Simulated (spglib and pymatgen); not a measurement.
K$_{3}$ScSi$_{2}$O$_{7}$: hexagonal, a = 5.6808 Å, b = 5.6808 Å, c = 13.8442 Å, α = 90.00°, β = 90.00°, γ = 120.00°.

### Question
Give the spacings of the planes (-2 1 2) and (3 1 -2) and the angle between them.

### Answer
d(-2 1 2) = 2.628 Å, d(3 1 -2) = 1.339 Å, angle between normals 136.7°; both lie in the zone [-4 2 -5].

### Question
Compute d for (-1 2 -1) and (0 -1 3) and their interplanar angle.

### Answer
d(-1 2 -1) = 2.782 Å, d(0 -1 3) = 3.366 Å, angle between normals 136.6°; both lie in the zone [531].

### Question
Give the spacings of the planes (-1 0 2) and (310) and the angle between them.

### Answer
d(-1 0 2) = 4.010 Å, d(310) = 1.364 Å, angle between normals 142.3°; both lie in the zone [-2 6 -1].

Structure: Materials Project mp-557577, relaxed with DFT. (spglib and pymatgen; tolerance 0.01 Å.)
